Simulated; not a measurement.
Output of an unnamed-code run (abridged):

```
WARN the atoms were moved onto the symmetric positions of the space group found under crystal.symmetry.tolerance 1.0e-5 (fractional …
WARN dft: RAYON_NUM_THREADS=1 ignored (pool sized by the plan → 1); use --threads N
Pseudopotentials: kind: paw
Pseudopotential: Y, paw, valence charge 11
Crystal: 2 atoms, lattice volume = 65.517 Å³
Basis set: ecut = 420.4159175005146 eV, 1267 PW (Γ), exchange–correlation on 50×50×80 points (8 copies of the dense FFT grid, shifted against one another)
Bands: 15, of which v1, the nominal top of the filled ones, is band 11 counted from 1 (10 counted from 0)
Symmetry: 12 space group operations
Space group: P-3m1 (ITA 164), of the structure as read, at distance tolerance 4.0e-5 Å
k-points: 72 of 600
Initial density: superposition of atomic densities (chi_scale 0.1, normalization cell)
Initial wavefunctions: pseudopotential atomic-orbital guess
Eigensolver: davidson
Functional: x = pbe(κ = 0.804, μ = 0.2195149727645171), c = pbe(β = 0.06672455060314922)
SCF iter   1: F=—  HF=-7697.441285 eV  |F-HF|=—  |Δ(HF+E_count)|=         —  Δρ=1.39e-2  dr2=2.12e-1  ethr=3.10e-3  ⟨swp⟩=4.4  Hψ=4716  notcnv=0
all-band conjugate gradients solve this SCF's bands
preconditioner: auto → Kerker (q_TF=auto, 2.275 Å⁻¹)
SCF iter   2: F=—  HF=-7697.408672 eV  |F-HF|=—  |Δ(HF+E_count)|=   3.26e-2  Δρ=8.91e-3  dr2=8.66e-2  ethr=9.65e-4  ⟨swp⟩=1.8  Hψ=1781  notcnv=0  defer=7
SCF iter   3: F=—  HF=-7697.388997 eV  |F-HF|=—  |Δ(HF+E_count)|=   1.97e-2  Δρ=1.44e-3  dr2=1.42e-3  ethr=3.94e-4  ⟨swp⟩=3.0  Hψ=2127  notcnv=0  defer=7
SCF iter   4: F=—  HF=-7697.389030 eV  |F-HF|=—  |Δ(HF+E_count)|=   3.29e-5  Δρ=2.38e-4  dr2=3.51e-5  ethr=6.47e-6  ⟨swp⟩=1.6  Hψ=1260  notcnv=0  defer=7
SCF iter   5: F=—  HF=-7697.389030 eV  |F-HF|=—  |Δ(HF+E_count)|=   5.08e-7  Δρ=5.17e-5  dr2=1.25e-6  ethr=1.60e-7  ⟨swp⟩=2.7  Hψ=1885  notcnv=0  defer=7
SCF iter   6: F=-7697.389031 eV  HF=-7697.389031 eV  |F-HF|=1.42e-8  |Δ(HF+E_count)|=   3.64e-7  Δρ=9.88e-6  dr2=4.63e-8  ethr=4.55e-10  ⟨swp⟩=5.4  Hψ=4814  notcnv=0
SCF 1 converged in 6 iterations: F = -7697.389031 eV  dr2 = 4.63e-8
SCF converged after 6 iterations
Free energy (F): -7697.389031 eV
Harris-Foulkes:  -7697.389031 eV  (|F-HF|=1.42e-8)
Internal energy: -7697.372753 eV  (E = F + TS)
E sigma→0 (E₀):  -7697.380892 eV
Entropy (-TS):   -0.016277 eV (-8.139 meV/atom)
Fermi energy:    9.405526 eV
--- Per-component energies (eV) ---
  E_band       = -242.021872
  E_kinetic    = 630.391219
  E_local      = -1203.410685  (includes V_loc(G=0)·N_el)
  E_nonlocal   = 53.871793
  E_hartree    = 381.759676
  E_xc         = -356.679737
  E_vxc        = -410.179205  (∫ρ·V_xc dr)
  E_paw        = -5631.314617  (= ΣΔE_a)
  E_vpaw       = -76.212908  (= ΣTr[D̂ρ^β])
  E_aug_tail   = 0.000046  (compensation charges beyond the density's cutoff)
  E_ewald      = -1571.990449
  E_smearing   = -0.016277  (= −TS)
  E_closure    = -0.000000  (closes the sum)
  Σ components = -7697.389031   (vs F -7697.389031, Δ=0.00e0)
--- Forces (eV/Å), atoms counted from 1 ---
  atom   1  Y     -0.00000000    -0.00000000    -0.18119156
  atom   2  Y      0.00000000     0.00000000     0.18119156
  max |Σ_I F_I| component: 9.25e-18 eV/Å
--- Stress (GPa, compression-positive) ---
        0.384622      -0.000000       0.000000
       -0.000000       0.384622       0.000000
        0.000000      -0.000000      -0.435346
  P = ⅓ Tr σ = 0.1113 GPa (1.113 kbar)
  The stress holds the Pulay correction. Without it, at fixed plane waves, as pw.x and ABINIT print it: P = 0.1061 GPa
--- Band table (eV; the first three rows and the last of 72) ---
  k-point 0: bands = ["-33.2392", "-33.1640", "-13.5304", "-13.0506", "-13.0506", "-12.9599", "-12.9599", "-12.9263", "4.7547", "7.5553", "10.2864", "11.1583", "11.1583", "11.4714", "11.7546"]
  k-point 1: bands = ["-33.2343", "-33.1690", "-13.4924", "-13.0447", "-13.0447", "-12.9688", "-12.9659", "-12.9659", "4.9354", "7.4201", "10.1409", "11.0673", "11.0673", "11.2975", "11.6110"]
  k-point 2: bands = ["-33.2211", "-33.1824", "-13.3877", "-13.0824", "-13.0288", "-13.0288", "-12.9821", "-12.9821", "5.4454", "6.9354", "10.0555", "10.8671", "10.9942", "10.9942", "11.3178"]
  k-point 71: bands = ["-33.1627", "-33.1614", "-13.4139", "-13.4119", "-13.2614", "-13.2378", "-13.0320", "-13.0287", "8.6787", "8.7041", "9.3263", "9.3925", "9.8092", "9.8410", "12.0094"]
```

The structure:

```
CELL_PARAMETERS angstrom
      1.81953    -3.15151     0.00000
      1.81953     3.15151     0.00000
      0.00000     0.00000     5.71281
ATOMIC_POSITIONS crystal
  Y  0.33333 0.66667 0.25875
  Y  0.66667 0.33333 0.75000
```

Q: What input produced this log?

A: Other spellings and defaults could give the same log, and not every line can be read from it. The input that was run (DFT, PBE, plane waves, PAW files):

Input for the unnamed code:
```yaml
# Y
crystal:
  lattice:
    - [1.819525, -3.151510, 0.000000]
    - [1.819525, 3.151510, 0.000000]
    - [0.000000, 0.000000, 5.712810]
  atoms:
    - { symbol: Y, position: [0.333333, 0.666667, 0.258752] }
    - { symbol: Y, position: [0.666667, 0.333333, 0.750000] }
basis:
  ecutwfc: 30.9 Ry
kpoints:
  mp_grid:
    grid: [10, 10, 6]
hamiltonian:
  xc: pbe
  pseudopotentials:
    paw: { folder: ./paw }
    kind: paw
scf:
  occupations:
    method: gaussian
    width: 0.0073 Ry
output:
  forces: true
  eigenvalues: true
  stress: true
```

The starting cell has typed, rounded lattice constants, without a prior relaxation at this level. Its lattice was rescaled by up to half a per cent. One atom was moved a little off its site on purpose. The unnamed code's pressure includes its estimate of the finite-basis (Pulay) stress.

The unnamed code is a quantum-chemistry and plane-wave program.
